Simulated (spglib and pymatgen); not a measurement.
**NdAsO$_{4}$ in I4₁/amd**

Space group I4₁/amd, origin choice 1 (No. 141); a = 7.2903 Å, b = 7.2903 Å, c = 6.4693 Å, α = 90.00°, β = 90.00°, γ = 90.00°

```tsv
atom	site	symmetry	x	y	z
Nd	4a	-4m2	0.0000	0.0000	0.0000
As	4b	-4m2	0.0000	0.0000	0.5000
O	16h	.m.	0.3215	0.0000	0.0817
```

Task: List all atoms of the conventional cell.

Result: 24 atoms, in fractional coordinates:

| atom | x | y | z |
|---|---|---|---|
| Nd | 0.0000 | 0.0000 | 0.0000 |
| Nd | 0.0000 | 0.5000 | 0.2500 |
| Nd | 0.5000 | 0.0000 | 0.7500 |
| Nd | 0.5000 | 0.5000 | 0.5000 |
| As | 0.0000 | 0.0000 | 0.5000 |
| As | 0.0000 | 0.5000 | 0.7500 |
| As | 0.5000 | 0.0000 | 0.2500 |
| As | 0.5000 | 0.5000 | 0.0000 |
| O | 0.0000 | 0.1785 | 0.3317 |
| O | 0.0000 | 0.3215 | 0.9183 |
| O | 0.0000 | 0.6785 | 0.9183 |
| O | 0.0000 | 0.8215 | 0.3317 |
| O | 0.1785 | 0.0000 | 0.6683 |
| O | 0.1785 | 0.5000 | 0.5817 |
| O | 0.3215 | 0.0000 | 0.0817 |
| O | 0.3215 | 0.5000 | 0.1683 |
| O | 0.5000 | 0.1785 | 0.4183 |
| O | 0.5000 | 0.3215 | 0.8317 |
| O | 0.5000 | 0.6785 | 0.8317 |
| O | 0.5000 | 0.8215 | 0.4183 |
| O | 0.6785 | 0.0000 | 0.0817 |
| O | 0.6785 | 0.5000 | 0.1683 |
| O | 0.8215 | 0.0000 | 0.6683 |
| O | 0.8215 | 0.5000 | 0.5817 |

Coordinates from mp-755357 of the Materials Project (computed, not measured). (spglib and pymatgen; tolerance 0.01 Å.)
